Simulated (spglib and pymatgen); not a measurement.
Space group Fm-3m (No. 225); a = b = c = 8.6584 Å, α = β = γ = 90.00°

| atom | site | symmetry | x | y | z |
|---|---|---|---|---|---|
| K | 4b | m-3m | 0.5000 | 0.5000 | 0.5000 |
| Rb | 8c | -43m | 0.2500 | 0.2500 | 0.2500 |
| Co | 4a | m-3m | 0.0000 | 0.0000 | 0.0000 |
| F | 24e | 4m.m | 0.0000 | 0.0000 | 0.2133 |

Q: How many optical modes are there at Γ, of which symmetry, and which show in IR and Raman spectra?

A: Point group m-3m, 10 atoms in the primitive cell, 30 modes. Γ = A1g + Eg + T1g + 2T2g + 5T1u + T2u. Acoustic: T1u. IR active: 4T1u. Raman active: A1g + Eg + 2T2g. Silent: T1g + T2u. (Labels as in phonopy's character tables, standard setting.)

Structure: Materials Project mp-560071, relaxed with DFT. Worked out with spglib and pymatgen to 0.01 Å.
